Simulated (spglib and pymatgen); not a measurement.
## Cd(InSe2)2: a form to analyse

```
Cd(InSe2)2
1.0
   -2.91963     2.91963     5.99435
    2.91963    -2.91963     5.99435
    2.91963     2.91963    -5.99435
Cd In Se
1 2 4
Cartesian
  0.00000   0.00000   5.99435
  0.00000   2.91964   2.99717
  2.91963   0.00000   2.99717
  1.31973   1.31973   1.40771
 -1.59990   1.59990   4.58664
  1.59990   1.59990   7.40206
  1.59990  -1.59990   4.58664
```

Problem. Compute the reciprocal basis b1, b2, b3 (a_i·b_j = 2π δ_ij).

Solution. rows in 1/Å:
```
0.0000  1.0760  0.5241
1.0760  0.0000  0.5241
1.0760  1.0760  0.0000
```

Zone volume 1.214 Å⁻³.

Problem. How many irreducible k-points remain of a Γ-centred 11×11×11 mesh, with time reversal?

Solution. 126 of 1331.

The structure is the DFT-relaxed one (GGA, GGA+U or r2SCAN) of Materials Project entry mp-568661. Worked out with spglib and pymatgen to 0.01 Å.
